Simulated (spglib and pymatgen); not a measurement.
Simulated powder pattern, Cu Kα1, λ = 1.54056 Å (kinematic, ideal powder, no thermal factors, no anomalous dispersion; the 14 strongest lines at most, above 1 %, up to 2θ = 90°):

```
2θ (°)  I/Imax (%)
------  ----------
14.83          100
16.18           25
16.25           41
17.40           27
17.53           16
19.52           35
20.28           16
31.99           57
32.08           23
32.10           28
41.41           24
41.59           18
41.61           16
49.99           27
```

Task: To which candidate does the pattern belong?
(A) PdCl2, R-3, hexagonal axes (No. 148), a = b = 13.1438 Å, c = 8.9107 Å, α = β = 90.00°, γ = 120.00°
(B) NbO2, I4₁/a, origin choice 1 (No. 88), a = b = 13.8499 Å, c = 6.0400 Å, α = β = γ = 90.00°
(C) NbCl5, C2/m (No. 12), a = 18.9641 Å, b = 18.1777 Å, c = 6.0071 Å, α = γ = 90.00°, β = 90.47°
(D) Nb2O5, I4/mmm (No. 139), a = b = 20.6270 Å, c = 3.8406 Å, α = β = γ = 90.00°

Result: C, NbCl5, C2/m (No. 12), a = 18.9641 Å, b = 18.1777 Å, c = 6.0071 Å, α = γ = 90.00°, β = 90.47°

Other candidates: PdCl2, DFT-relaxed, Materials Project mp-29487; NbO2, DFT-relaxed, Materials Project mp-821; Nb2O5, DFT-relaxed, Materials Project mp-556048.

Coordinates from mp-23307 of the Materials Project (computed, not measured). (spglib and pymatgen; tolerance 0.01 Å.)
